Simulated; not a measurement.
Worked example: relaxation of the atoms of Zn (P-3m1, 2 atoms in the cell).

Method: PBE (plane waves, PAW).

The change in words: one atom moved by 0.15 angstrom; relax: default → atoms; relax.f_tol: default → 0.01 eV/Å. Reference geometry:
```yaml
crystal:
  lattice:
    - [1.33665, -2.31515, 0.00000]
    - [1.33665, 2.31515, 0.00000]
    - [0.00000, 0.00000, 4.97475]
  atoms:
    - { symbol: Zn, position: [0.33333, 0.66667, 0.25000] }
    - { symbol: Zn, position: [0.66667, 0.33333, 0.75000] }
```

Reference input (self-consistent single point, DFT, PBE, plane waves, default PAW files): basis.ecutwfc = 420 eV; kpoints.mp_grid.grid = 14 14 7; hamiltonian.xc = pbe; hamiltonian.pseudopotentials = {kind: paw} (the program's default PAW files); scf.occupations.method = gaussian; scf.occupations.width = 0.1 eV. This run's input differs from it in these lines:

Input for the program:
```diff
@@ -7,4 +7,4 @@
   atoms:
-    - { symbol: Zn, position: [0.33333333, 0.66666667, 0.25000000] }
-    - { symbol: Zn, position: [0.66666667, 0.33333333, 0.75000000] }
+    - { symbol: Zn, position: [0.33333300, 0.66666700, 0.28015200] }
+    - { symbol: Zn, position: [0.66666700, 0.33333300, 0.75000000] }
 basis:
@@ -22,2 +22,4 @@
     width: 0.1
+relax:
+  f_tol: 0.01
 output:
```

Output (repeated stretches shortened):

```
   [... SCF lines of the steps left out ...]
relax step   1: F+E_penalty+E_count = -6638.02644233 eV  Δ(F+E_penalty+E_count) = +0.000e0 eV  max|allowed force component| = 3.250e-1 eV/Å  Δτ_max = 0.0000 Å  (6 SCF iters, dr2 threshold 2.50e-6 eV, accepted)
relax step   2: F+E_penalty+E_count = -6638.04720962 eV  Δ(F+E_penalty+E_count) = -2.077e-2 eV  max|allowed force component| = 1.149e-1 eV/Å  Δτ_max = 0.0476 Å  (5 SCF iters, dr2 threshold 6.60e-6 eV, accepted)
relax step   3: F+E_penalty+E_count = -6638.05035152 eV  Δ(F+E_penalty+E_count) = -3.142e-3 eV  max|allowed force component| = 2.650e-3 eV/Å  Δτ_max = 0.0268 Å  (5 SCF iters, dr2 threshold 8.25e-7 eV, accepted)
relax step   4: F+E_penalty+E_count = -6638.05035156 eV  Δ(F+E_penalty+E_count) = -4.012e-8 eV  max|allowed force component| = 2.657e-3 eV/Å  Δτ_max = 0.0000 Å  (2 SCF iters, accepted)
the relaxation is at rest under the 12 symmetry operations that the run kept from its start: a minimum is not shown …
Stability not checked: this state was not tested for a lower state beside it, because too few of the mixer's solves of this state at the end of the SCF gave a …
Free energy (F): -6638.050352 eV
Internal energy: -6638.046999 eV  (E = F + TS)
E sigma→0 (E₀):  -6638.048675 eV
Entropy (-TS):   -0.003353 eV (-1.676 meV/atom)
Fermi energy:    10.834512 eV
--- Forces (eV/Å), atoms counted from 1 ---
  atom   1  Zn    -0.00000000     0.00000000    -0.00265706
   [... lines left out ...]
--- Relaxed structure (4 steps of the walk, 4 accepted, 0 SCFs on fresh bases) ---
  F+E_penalty+E_count = -6638.05035156 eV   max|allowed force component| = 2.657e-3 eV/Å
  atoms:
    - { symbol: Zn, position: [0.33333333333333337, 0.6666666666666666, 0.26520540651704544] }
    - { symbol: Zn, position: [0.6666666666666666, 0.33333333333333337, 0.7649465934829546] }
```

The run converged.  The full log also holds: “iter 5 did not close the SCF: its close was put off for the readings that it lacked (scf_convergence_deferred on its scf_iter line)”.

Summary of the result:
```
Quantity                                                 Value
-----------------------------------------------  -------------
Free energy E − TS (on the zero of these files)  -6638.0504 eV
Fermi level (on the code's own zero)                  10.83 eV
Pressure                                             -1.13 GPa
Largest force (vector length)                       0.003 eV/Å
Relaxation steps                                             4
```

The starting cell has typed, rounded lattice constants, without a prior relaxation at this level. Its lattice was rescaled by up to half a per cent. For this run, on top of that: one atom moved by 0.15 angstrom. The relaxation keeps the symmetry of its start, so its end need not be a minimum. The program's pressure includes its estimate of the finite-basis (Pulay) stress.
